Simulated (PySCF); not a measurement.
Ligand exchange on a metal centre used in film growth or etching (Cd OCH3-Br). Isolated molecules, 0 K electronic values unless said otherwise. One relaxed conformer stands for each flexible species; it need not be the lowest.

Computed with PBE-D3(BJ)/def2-TZVP // r2SCAN-D4/def2-SVP (PySCF). 

```tsv
species	coordination number	LUMO (eV)	mean distance from the central atom to its bonded neighbours (Å)	HOMO–LUMO gap (eV)
0 of 2 OCH3 replaced by Br ([Cd(OCH3)2])	___	-2.38	1.966	3.29
1 of 2 OCH3 replaced by Br ([Cd(OCH3)(Br)])	2	___	2.187	3.20
2 of 2 OCH3 replaced by Br	___	-3.16	2.404	3.99
```

**Question.** Complete the blanks.

**Answer.** 
- 0 of 2 OCH3 replaced by Br ([Cd(OCH3)2]), coordination number: 2
- 1 of 2 OCH3 replaced by Br ([Cd(OCH3)(Br)]), LUMO (eV): -2.79
- 2 of 2 OCH3 replaced by Br, coordination number: 2
